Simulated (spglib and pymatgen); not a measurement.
## Tb3B7W in Cmcm

Space group Cmcm (No. 63); a = 3.4864 Å, b = 16.0845 Å, c = 9.5258 Å, α = β = γ = 90.00°

```csv
atom,site,symmetry,x,y,z
Tb,8f,m..,0.0000,0.1068,0.5604
Tb,4c,m2m,0.0000,0.2434,0.2500
B,8f,m..,0.0000,0.7273,0.0327
B,8f,m..,0.0000,0.6343,0.1473
B,8f,m..,0.0000,0.5199,0.0923
B,4c,m2m,0.0000,0.4568,0.2500
W,4c,m2m,0.0000,0.0533,0.2500
```

Task: List all atoms of the conventional cell.

Result: 44 atoms, in fractional coordinates:

```csv
atom,x,y,z
Tb,0.0000,0.1068,0.5604
Tb,0.0000,0.1068,0.9396
Tb,0.0000,0.8932,0.0604
Tb,0.0000,0.8932,0.4396
Tb,0.5000,0.3932,0.0604
Tb,0.5000,0.3932,0.4396
Tb,0.5000,0.6068,0.5604
Tb,0.5000,0.6068,0.9396
Tb,0.0000,0.2434,0.2500
Tb,0.0000,0.7566,0.7500
Tb,0.5000,0.2566,0.7500
Tb,0.5000,0.7434,0.2500
B,0.0000,0.2727,0.5327
B,0.0000,0.2727,0.9673
B,0.0000,0.7273,0.0327
B,0.0000,0.7273,0.4673
B,0.5000,0.2273,0.0327
B,0.5000,0.2273,0.4673
B,0.5000,0.7727,0.5327
B,0.5000,0.7727,0.9673
B,0.0000,0.3657,0.6473
B,0.0000,0.3657,0.8527
B,0.0000,0.6343,0.1473
B,0.0000,0.6343,0.3527
B,0.5000,0.1343,0.1473
B,0.5000,0.1343,0.3527
B,0.5000,0.8657,0.6473
B,0.5000,0.8657,0.8527
B,0.0000,0.4801,0.5923
B,0.0000,0.4801,0.9077
B,0.0000,0.5199,0.0923
B,0.0000,0.5199,0.4077
B,0.5000,0.0199,0.0923
B,0.5000,0.0199,0.4077
B,0.5000,0.9801,0.5923
B,0.5000,0.9801,0.9077
B,0.0000,0.4568,0.2500
B,0.0000,0.5432,0.7500
B,0.5000,0.0432,0.7500
B,0.5000,0.9568,0.2500
W,0.0000,0.0533,0.2500
W,0.0000,0.9467,0.7500
W,0.5000,0.4467,0.7500
W,0.5000,0.5533,0.2500
```

Coordinates from mp-1191743 of the Materials Project (computed, not measured). Analysis: spglib and pymatgen, 0.01 Å.
